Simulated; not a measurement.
Starting geometry of a relaxation: Hf(CH3)3(OH), start shape: square planar, trans C/C, C/O.

```xyz
15

Hf     0.0000    -0.3971    -0.0586
C      2.5367    -0.3971    -0.0586
H      2.9006    -0.3971     0.9689
H      2.9006    -1.2870    -0.5723
H      2.9006     0.4927    -0.5723
C      0.0000     2.1396    -0.0586
H      0.0000     2.5034    -1.0861
H     -0.8898     2.5034     0.4551
H      0.8898     2.5034     0.4551
C     -2.5367    -0.3971    -0.0586
H     -2.9006    -0.3971    -1.0861
H     -2.9006    -1.2870     0.4551
H     -2.9006     0.4927     0.4551
O      0.0000    -2.8328    -0.0586
H      0.0000    -3.2427     0.8205
```
Charge 0, spin multiplicity 1.

Calculation: PBE0/def2-TZVP with def2 ECPs, restricted.

After 26 energy evaluations the energy has fallen by 523.4 kJ/mol and the intended bonds are there, in a shape that is tetrahedral. The end point (C1): probably a shallow saddle point (19i cm⁻¹; another run reaches a lower structure with the same bonds).

Final geometry:
```xyz
15

Hf    -0.0079    -0.2838     0.2998
C      1.7840    -0.5105    -1.0048
H      2.7232    -0.3852    -0.4527
H      1.8277    -1.4905    -1.4955
H      1.7746     0.2471    -1.8002
C      0.0234     1.7869     1.1213
H     -0.0174     2.5208     0.3049
H     -0.8260     1.9951     1.7829
H      0.9355     1.9944     1.6939
C     -1.8282    -0.5073    -0.9646
H     -1.5478    -0.6341    -2.0192
H     -2.4660    -1.3554    -0.6946
H     -2.4489     0.3973    -0.9072
O      0.0241    -1.5688     1.7152
H      0.0498    -2.2059     2.4208
```

Spin–orbit coupling is left out, which matters for heavy atoms. Bonds are judged by distance (1.2 times the sum of covalent radii, 1.32 for bridging hydrogen, 1.5 where pieces are held stiffly; atoms across a flat four-ring of two O, N, S or halogen bridges, and doubly bridged s-block atoms, are not joined).
